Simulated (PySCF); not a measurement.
Gas-phase reaction: 6 CH₃SiH₂ + C₃H₆ (propylene) = 3 (CH₃)₂SiH₂ + 3 H₂CSiH₂

Energies from PySCF, thermal terms from the rigid-rotor harmonic-oscillator model, ideal gas at 1 bar. † marks an energy on the PBE0/def2-TZVP geometry and frequencies; other levels use their own. MP2 freezes the core. 6-31G* has spherical d functions here. Open shells (unrestricted): CH₃SiH₂ (multiplicity 2); the rest are closed-shell singlets. B3LYP is the form with VWN-RPA correlation. CH₃SiH₂, H₂CSiH₂: computed as isolated molecules; such fragments, hydroxides, amides, oligomers or adducts are transient or little studied in the gas. MP2 isn't extrapolated to the basis-set limit.

B3LYP/6-31G* gives ΔH°(298 K) = -466 kJ.

Q: What do MP2/def2-SVP†, HF/def2-TZVP†, PBE0/def2-SVP† give?

A: MP2/def2-SVP†: -475 kJ; HF/def2-TZVP†: -253 kJ; PBE0/def2-SVP†: -445 kJ. For scale, ΔH°(298 K) is -466 kJ at this level, -573 kJ at ωB97M-V/def2-TZVP†, and runs from -583 to -229 kJ over the 20 levels computed († marks an energy on the PBE0/def2-TZVP geometry).
